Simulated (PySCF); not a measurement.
SMILES C[C](C)(C)[GeH2], doublet (GFN2-xTB optimised geometry):

```
16

C      0.823     0.757     1.152
C      0.010     0.203     0.000
C      0.442     0.805    -1.322
C     -1.477     0.379     0.235
Ge     0.474    -1.834     0.000
H      0.665     1.834     1.241
H      0.530     0.292     2.092
H      1.886     0.582     0.996
H     -0.135     0.385    -2.145
H      0.293     1.886    -1.320
H      1.498     0.607    -1.504
H     -2.051    -0.043    -0.589
H     -1.778    -0.118     1.157
H     -1.731     1.437     0.320
H      0.308    -2.237     1.516
H      2.051    -1.834     0.000
```

Level of theory: unrestricted B3LYP/def2-TZVP in PySCF.

Task: What are the frontier orbital energies (α orbitals alone; a β orbital can be the lowest empty one) and the dipole moment?

Result: HOMO-2 -8.59 eV, HOMO-1 -7.62 eV, HOMO -6.00 eV, LUMO 0.27 eV, LUMO+1 0.96 eV; dipole moment 1.15 D.

Meta-Löwdin charges at B3LYP/def2-TZVP: C1 -0.33, C2 -0.03, C3 -0.33, C4 -0.33, Ge5 0.21, H6 0.11, H7 0.11, H8 0.11, H9 0.11, H10 0.10, H11 0.11, H12 0.11, H13 0.11, H14 0.10, H15 -0.08, H16 -0.08.
